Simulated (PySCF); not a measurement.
Input for PySCF: R-HF/3-21G on CH6SiSn (SMILES [CH3][Sn][SiH3]), a point of a torsion scan.

```python
from pyscf import gto, scf, dft, mp
from pyscf.data.elements import chemcore

mol = gto.M(
    atom='''
    C     1.81962580   -0.08282434    0.09462255
    Sn    0.41663630    0.87593431   -1.38663589
    Si   -1.71781293    0.09076287   -0.09628022
    H     1.67057021   -1.16174480    0.13126677
    H     2.87040048    0.08927385   -0.13790826
    H     1.64613017    0.29382962    1.10224453
    H    -2.31269221    1.14736671    0.74388251
    H    -1.57337342   -1.04479444    0.82907120
    H    -2.84235458   -0.31915207   -0.95874243
    ''',
    basis='3-21g',
    charge=0, spin=0, verbose=3, max_memory=1800)
mf = scf.RHF(mol)
mf.conv_tol = 1e-8
mf.max_cycle = 100
mf.kernel()
if not mf.converged:
    mf = mf.newton().run(mf.mo_coeff, mf.mo_occ)
```

Task: Give the final energy of this run.

Result: -6324.7857 hartree.
